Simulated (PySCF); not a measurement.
Gas-phase reaction: GeHCl3 + H → GeH2Cl2 + Cl

Computed with PySCF and rigid-rotor harmonic-oscillator thermochemistry at 1 bar. † marks an energy on the PBE0/def2-TZVP geometry and frequencies; other levels use their own. MP2 and CCSD(T) freeze the core. Open shells (unrestricted): H (multiplicity 2), Cl (multiplicity 2, electronic degeneracy 6); the rest are closed-shell singlets. Spin-orbit splitting is ignored; it lowers the true energy and changes the entropy of Cl. Ge: all electrons, no relativistic terms. MP2 isn't extrapolated to the basis-set limit; its ΔH°(298 K) is 61.0 kJ in def2-SVP and 77.2 kJ in def2-TZVPP. CCSD(T) isn't extrapolated to the basis-set limit; its ΔH°(298 K) is 34.7 kJ in def2-SVP and 45.7 kJ in def2-TZVPP. The harmonic model lacks anharmonicity and excited electronic states, which grow with temperature; levels with a mode under 35 cm⁻¹ are left out.

```tsv
level	ΔE electronic, kJ	ΔH°(298 K), kJ	ΔS°(298 K), J/K	ΔG°(2500 K), kJ
BLYP/def2-TZVP†	24	37	25	2
CCSD(T)/def2-TZVPP†	32	46	25	11
HF/def2-TZVP†	10	23	25	-12
MP2/def2-TZVPP†	64	77	25	42
PBE/def2-SVP	57	70	24	37
PBE/def2-TZVP†	55	69	25	34
PBE0/def2-QZVP†	46	60	25	25
PBE0/def2-TZVP	48	61	25	26
LDA/def2-TZVP†	76	90	25	55
ωB97M-V/def2-TZVP†	46	59	25	24
ωB97X-V/def2-TZVP†	43	57	25	21
```
ΔH° is lowest at HF/def2-TZVP† and highest at LDA/def2-TZVP†. No reference value is set beside these.
